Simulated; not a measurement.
The lowest singlet and triplet of C2H4 (SMILES [CH]C); geometries from B3LYP-D3(BJ)/def2-TZVP, each state relaxed from the structure named, with no frequency check.
Singlet (charge 0, multiplicity 1):
```json
[
 {"atom": "C", "x (Å)": "0.7592", "y (Å)": "-0.4155", "z (Å)": "0.0414"},
 {"atom": "C", "x (Å)": "-0.5569", "y (Å)": "0.1806", "z (Å)": "-0.0839"},
 {"atom": "H", "x (Å)": "1.4807", "y (Å)": "0.4228", "z (Å)": "0.1017"},
 {"atom": "H", "x (Å)": "-0.6487", "y (Å)": "0.2931", "z (Å)": "1.0300"},
 {"atom": "H", "x (Å)": "-1.3622", "y (Å)": "-0.4943", "z (Å)": "-0.3768"},
 {"atom": "H", "x (Å)": "-0.6836", "y (Å)": "1.1877", "z (Å)": "-0.4998"}
]
```

A positive gap puts the triplet lower; no zero-point energy. R- takes a restricted singlet. The triplet is unrestricted in single-reference levels. Active spaces average the two states.

Correlated levels freeze the cores.

Codes used: the program.

R-PBE/def2-TZVPP gives -10.92 kcal/mol for the gap E(singlet) − E(triplet), vertical, at the singlet's geometry.

Question: Predict the shift from PBE, with its sign, for: R-r2SCAN/def2-TZVPP, R-B3LYP/def2-TZVPP, R-wB97M-V/def2-TZVPP, R-B2PLYP/def2-TZVPP, R-MP2/cc-pVQZ, R-CCSD(T)/cc-pVQZ, SC-NEVPT2 on SA-CASSCF(2,2)/cc-pVQZ, FIC-MRCISD+Q on SA-CASSCF(2,2)/cc-pVTZ.

Answer: R-r2SCAN/def2-TZVPP 5.98; R-B3LYP/def2-TZVPP -3.20; R-wB97M-V/def2-TZVPP -6.36; R-B2PLYP/def2-TZVPP -2.80; R-MP2/cc-pVQZ -1.29; R-CCSD(T)/cc-pVQZ -3.86; SC-NEVPT2 on SA-CASSCF(2,2)/cc-pVQZ -3.08; FIC-MRCISD+Q on SA-CASSCF(2,2)/cc-pVTZ -2.94 kcal/mol. 1 of 8 lie above PBE; the widest gap is to R-wB97M-V/def2-TZVPP.

Doubts at one or more of the structures used: a restricted determinant that unrestricted orbitals would lower (R-PBE/def2-TZVPP, R-r2SCAN/def2-TZVPP, R-B3LYP/def2-TZVPP, R-B2PLYP/def2-TZVPP, R-MP2/cc-pVQZ, R-CCSD(T)/cc-pVQZ).
